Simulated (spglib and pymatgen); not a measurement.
Space group P4/mbm (No. 127); a = b = 5.9541 Å, c = 3.2563 Å, α = β = γ = 90.00°

```tsv
atom	site	symmetry	x	y	z
Nb	4h	m.2m	0.3191	0.1809	0.5000
Cr	2a	4/m..	0.0000	0.0000	0.0000
B	4g	m.2m	0.1100	0.3900	0.0000
```

Q: Decompose the zone-centre vibrations into irreducible representations and say which are IR or Raman active.

A: Point group 4/mmm, 10 atoms in the primitive cell, 30 modes. Γ = 2A1g + 2A2g + 2B1g + 2B2g + 2Eg + A1u + 3A2u + 2B1u + 6Eu. Acoustic: A2u + Eu. IR active: 2A2u + 5Eu. Raman active: 2A1g + 2B1g + 2B2g + 2Eg. Silent: 2A2g + A1u + 2B1u. (Labels as in phonopy's character tables, standard setting.)

Coordinates from mp-1079560 of the Materials Project (computed, not measured). By spglib and pymatgen, symprec 0.01 Å.
